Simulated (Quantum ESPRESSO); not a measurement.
Quadrupole interaction in K₂NaScI₆

```
K2NaScI6
1.0
    0.00000     6.01520     6.01520
    6.01520     0.00000     6.01520
    6.01520     6.01520     0.00000
K Na Sc I
2 1 1 6
Direct
  0.75000   0.75000   0.75000
  0.25000   0.25000   0.25000
  0.50000   0.50000   0.50000
  0.00000   0.00000   0.00000
  0.75992   0.24008   0.24008
  0.24008   0.75992   0.75992
  0.24008   0.75992   0.24008
  0.75992   0.24008   0.75992
  0.24008   0.24008   0.75992
  0.75992   0.75992   0.24008
```
The cell comes from the Materials Project (a computed structure). It is K2NaScI6 in Fm-3m; whether this form has been observed was not checked. Stability against distortions was not tested. The run has no spin polarisation.

Convention: |Vzz| is the largest principal value, η_Q = (Vxx − Vyy)/Vzz, |C_Q| = |eQVzz/h|. Cores are frozen. I had no test against all-electron runs. Spin–orbit coupling is left out, a limit on I. The structure is static (0 K, no zero-point motion).

Quadrupole moments taken as inputs (sizes, barn, from the tables of PySCF and pymatgen): ³⁹K 0.0585, ²³Na 0.104, ⁴⁵Sc 0.22, ¹²⁷I 0.696.

What do the calculations give at each independent site (field gradients by the PAW reconstruction of the field gradient on a scalar-relativistic PBE ground state (a modified build of Quantum ESPRESSO, JTH datasets), 30 Ha, k-mesh 4×4×4 through Γ)?


```
site                         site symmetry  Vzz (10²¹ V/m²)   η_Q  ∣C_Q∣ (MHz)
---------------------------  -------------  ---------------  ----  -----------
K (atoms 1, 2)                        -43m                0     –      0 (³⁹K)
Na (atom 3)                           m-3m                0     –     0 (²³Na)
Sc (atom 4)                           m-3m                0     –     0 (⁴⁵Sc)
I (atoms 5, 6, 7, 8, 9, 10)            4mm            21.22  0.00   357 (¹²⁷I)
```
